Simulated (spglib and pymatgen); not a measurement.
Space group Pbcm (No. 57); a = 7.4303 Å, b = 7.0267 Å, c = 5.0237 Å, α = β = γ = 90.00°

```csv
atom,site,symmetry,x,y,z
Hf,4d,..m,0.2487,0.0933,0.2500
Fe,4d,..m,0.1084,0.4833,0.2500
Fe,4c,2..,0.6100,0.2500,0.0000
Si,4d,..m,0.4143,0.4511,0.2500
Si,4c,2..,0.0563,0.7500,0.0000
```

The cell is strained by -3 % along [010]; perpendicular directions and fractional coordinates are kept.

Q: What space group results, and how do the sites split?

A: Orthorhombic, point group mmm (order 8, from 8), Pearson symbol oP20. Sites in one of the equivalent settings:

Space group Pbcm (No. 57); a = 7.430 Å, b = 6.816 Å, c = 5.024 Å, α = β = γ = 90.00°

| atom | site | symmetry | x | y | z |
|---|---|---|---|---|---|
| Hf | 4d | ..m | 0.2487 | 0.0933 | 0.2500 |
| Fe | 4d | ..m | 0.1084 | 0.4833 | 0.2500 |
| Fe | 4c | 2.. | 0.6100 | 0.2500 | 0.0000 |
| Si | 4d | ..m | 0.4143 | 0.4511 | 0.2500 |
| Si | 4c | 2.. | 0.0563 | 0.7500 | 0.0000 |

Coordinates from mp-504741 of the Materials Project (computed, not measured). Worked out with spglib and pymatgen to 0.01 Å.
